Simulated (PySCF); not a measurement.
Gas-phase reaction: SiCl₃OH ⇌ SiOCl₂ + HCl

Method: PySCF energies plus ideal-gas RRHO corrections (1 bar). † marks an energy on the PBE0/def2-TZVP geometry and frequencies; other levels use their own. CCSD(T) freezes the core. 6-31G* has spherical d functions here. All species are closed-shell singlets. B3LYP is the form with VWN-RPA correlation. SiCl₃OH, SiOCl₂: computed as isolated molecules; such fragments, hydroxides, amides, oligomers or adducts are transient or little studied in the gas. CCSD(T) isn't extrapolated to the basis-set limit.

r2SCAN/def2-TZVP† gives ΔH°(298 K) = 280 kJ.

**Question.** What do ωB97M-V/def2-TZVP†, B3LYP/6-31G*, CCSD(T)/def2-SVP† give?

**Answer.** ωB97M-V/def2-TZVP†: 288 kJ; B3LYP/6-31G*: 261 kJ; CCSD(T)/def2-SVP†: 274 kJ. For scale, ΔH°(298 K) is 280 kJ at this level, 288 kJ at ωB97M-V/def2-TZVP†, and runs from 102 to 302 kJ over the 20 levels computed.
